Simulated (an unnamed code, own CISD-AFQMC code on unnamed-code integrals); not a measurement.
H2B2, SMILES `B=B` (lower triplet) (charge 0, multiplicity 3). The linear singlet lies higher and needs more than one determinant, so no gap is given.

Cartesian coordinates (Å):
SMILES: B=B
```xyz
4

B     -0.7521     0.0208     0.2071
B      0.7521    -0.0219     0.2657
H     -1.9226     0.0558     0.1617
H      1.9226    -0.0547     0.3113
```
Charge 0, spin multiplicity 3.

Frozen-core correlation energies in cc-pVTZ at a geometry from B3LYP-D3(BJ)/def2-TZVP, on an HF energy of -50.43901 Ha (<S^2> = 2.01). Wave-function levels are from the unnamed code, the walk from an own CISD-AFQMC code on the unnamed code integrals (time step 0.005/Ha, trial state from CCSD amplitudes, largest double 0.07).

```
level    correlation energy (mHa)
-------  ------------------------
MP2                        -155.9
CCSD                       -183.6
CCSD(T)                    -190.1
```

What correlation energy does phaseless AFQMC give, and where does it lie among these levels?

-191.1 ± 0.2 mHa (one standard error). AFQMC minus each level: MP2 -35.1 mHa, CCSD -7.5 mHa, CCSD(T) -0.9 mHa.
